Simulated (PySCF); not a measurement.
Ligands exchanged one at a time, Si OCH3-C2H5. Gas-phase values, no solvent. One relaxed conformer stands for each flexible species; it need not be the lowest. Strings in code marks are SMILES.

Level of theory: TPSSh-D3(BJ)/def2-TZVP // B3LYP-D3(BJ)/def2-SVP (PySCF 2.14.0). All candidates: neutral, multiplicity 1. Delta-SCF ions had no search for a lower state. 

```json
{
 "vertical ionisation energy (Delta-SCF)": "8.75 eV",
 "HOMO–LUMO gap": "7.29 eV",
 "HOMO": "-6.58 eV"
}
```

### Question
Identify which member has these values.
(A) `CO[Si](OC)(OC)OC`
(B) `CC[Si](CC)(CC)CC`
(C) `CC[Si](CC)(CC)OC`
(D) `CC[Si](OC)(OC)OC`

### Answer
C, `CC[Si](CC)(CC)OC`. The others give `CO[Si](OC)(OC)OC`: 9.36 eV, 7.99 eV, -7.18 eV; `CC[Si](OC)(OC)OC`: 9.19 eV, 7.81 eV, -7.05 eV; `CC[Si](CC)(CC)CC`: 9.02 eV, 7.68 eV, -6.99 eV
